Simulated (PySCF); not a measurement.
Gas-phase reaction: 3 GeF4 + N → 3 GeF3 + NF3

Computed with PySCF and rigid-rotor harmonic-oscillator thermochemistry at 1 bar. † marks an energy on the PBE0/def2-TZVP geometry and frequencies; other levels use their own. 6-31G* has spherical d functions here. Open shells (unrestricted): N (multiplicity 4), GeF3 (multiplicity 2); the rest are closed-shell singlets. B3LYP is the form with VWN-RPA correlation. Ge: all electrons, no relativistic terms. GeF3: computed as isolated molecules; such fragments, hydroxides, amides, oligomers or adducts are transient or little studied in the gas.

| level | ΔH°(298 K), kJ |
|---|---|
| B3LYP/def2-TZVP† | … |
| HF/6-31G* | 978 |
| HF/def2-TZVP† | 1016 |
| PBE/def2-TZVP† | … |
| PBE0/def2-QZVP† | 674 |
| PBE0/def2-SVP† | 658 |
| PBE0/def2-TZVP | 670 |
| LDA/def2-TZVP† | … |
| ωB97M-V/def2-TZVP† | 703 |
| ωB97X-V/def2-TZVP† | … |

Question: Complete the blanks.

Answer: 
- B3LYP/def2-TZVP†, ΔH°(298 K), kJ: 659
- PBE/def2-TZVP†, ΔH°(298 K), kJ: 547
- LDA/def2-TZVP†, ΔH°(298 K), kJ: 530
- ωB97X-V/def2-TZVP†, ΔH°(298 K), kJ: 717
